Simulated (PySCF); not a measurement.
Gas-phase reaction: SiF2(OH)2 + SiO + 2 F → 2 SiHF2 + O3

Method: PySCF energies plus ideal-gas RRHO corrections (1 bar). † marks an energy on the PBE0/def2-TZVP geometry and frequencies; other levels use their own. CCSD(T) freezes the core. 6-31G* has spherical d functions here. Open shells (unrestricted): F (multiplicity 2, electronic degeneracy 6), SiHF2 (multiplicity 2); the rest are closed-shell singlets. Spin-orbit splitting is ignored; it lowers the true energy and changes the entropy of F. No R ln 2 is added for the mirror-image form of SiF2(OH)2. SiF2(OH)2, SiHF2: computed as isolated molecules; such fragments, hydroxides, amides, oligomers or adducts are transient or little studied in the gas. CCSD(T) isn't extrapolated to the basis-set limit; its ΔH°(298 K) is 414.6 kJ in def2-SVP and 412.2 kJ in def2-TZVPP. The harmonic model lacks anharmonicity and excited electronic states, which grow with temperature; levels with a mode under 35 cm⁻¹ are left out. Strong static correlation: O3. Internal rotation in SiF2(OH)2 is treated as a harmonic vibration of one conformer, which makes the entropy rough. Warning, large T1 diagnostic: O3, SiO (CCSD(T)/def2-TZVPP†).

ΔH° and ΔS° at 298 K: CCSD(T)/def2-TZVPP† 412 kJ, -76 J/K; HF/6-31G* 695 kJ, -82 J/K; HF/def2-TZVP† 710 kJ, -76 J/K.

Task: With the heat capacities included, give log10 K (1 bar) at 800, 1000, 1600, 1800, 2000 K from CCSD(T)/def2-TZVPP†, HF/6-31G*, HF/def2-TZVP†.

Result: 
| T (K) | CCSD(T)/def2-TZVPP† | HF/6-31G* | HF/def2-TZVP† |
|---|---|---|---|
| 800 | -31.3 | -50.1 | -50.8 |
| 1000 | -26.1 | -41.2 | -41.7 |
| 1600 | -18.3 | -27.9 | -28.0 |
| 1800 | -16.8 | -25.5 | -25.5 |
| 2000 | -15.7 | -23.5 | -23.5 |
